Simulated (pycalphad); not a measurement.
Phase fractions of Al-6.51Cu-0.5Mg (at.%)

Computed with pycalphad from the COST 507 light-alloy database (1999), at 1 atm. These are 1990s assessments: newer ones move some temperatures and phases. Phase fractions are per mole of atoms. Kinetics are ignored, which matters at the lower temperatures.

```tsv
T (K)	LIQUID	FCC_A1	ALCU_THETA	SPHASE
900	1.000	-	-	-
860	0.511	0.489	-	-
820	0.283	0.717	-	-
780	-	0.847	0.153	-
740	-	0.833	0.167	-
700	-	0.823	0.177	-
660	-	0.817	0.183	-
620	-	0.812	0.188	-
580	-	0.809	0.191	-
540	-	0.806	0.189	0.006
500	-	___	___	___
460	-	0.802	0.184	0.015
420	-	___	___	___
380	-	0.800	0.181	0.019
```

Task: Complete the blanks.

Result: 
- 500, FCC_A1: 0.803
- 500, ALCU_THETA: 0.186
- 500, SPHASE: 0.011
- 420, FCC_A1: 0.801
- 420, ALCU_THETA: 0.182
- 420, SPHASE: 0.017

Database names, with the compositions (at.%) that they take in these runs: ALCU_THETA: Al 67 Cu 32; SPHASE: Al 50 Cu 25 Mg 25. FCC_A1 is fcc.
